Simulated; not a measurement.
A self-consistent single point of ZrSeO (P1, 12 atoms in the cell) with the program.

Method: HSE06 (plane waves, PAW).

```
CELL_PARAMETERS angstrom
      5.88738     0.00000     0.00000
      0.00000     5.88738     0.00000
      0.00000     0.00000     5.88738
ATOMIC_POSITIONS crystal
  Zr 0.06968 0.08266 0.06501
  Zr 0.42230 0.92183 0.58380
  Zr 0.58451 0.40078 0.91409
  Zr 0.90860 0.59172 0.42049
  Se 0.15756 0.68018 0.82309
  Se 0.34215 0.33149 0.33604
  Se 0.66060 0.82276 0.15669
  Se 0.83868 0.16164 0.66735
  O  0.14226 0.83260 0.35959
  O  0.37113 0.16234 0.86066
  O  0.65814 0.65307 0.64337
  O  0.84437 0.35892 0.16984
```

Reference input (self-consistent single point, DFT, HSE06, plane waves, default PAW files): basis.ecutwfc = 420 eV; kpoints.mp_grid.grid = 2 2 2; hamiltonian.xc = hse06; hamiltonian.pseudopotentials = {kind: paw}, with the files named one by one; scf.occupations.method = fixed. This run's input differs from it in these lines:

```diff
@@ -30,2 +30,3 @@
   occupations: { method: fixed }
+  algorithm: direct_min
 output:
```

The program printed (abridged):

```
Error: scf.algorithm: direct_min / scf.convergence.dm_fallback with hamiltonian.xc: <hybrid> without scf.eigensolver.kind.support_functions — direct minimisation on plane waves has no term of exact exchange; use an LDA or a GGA, or take scf.algorithm: direct_min and scf.convergence.dm_fallback out of the deck
```

The program stopped before any SCF iteration. 

The starting cell comes from a database of computed structures (which also holds hypothetical and non-ambient phases and stackings), without a prior relaxation at this level. Its atoms were displaced at random from the sites of space group no. 198.

Keys are those of the program.
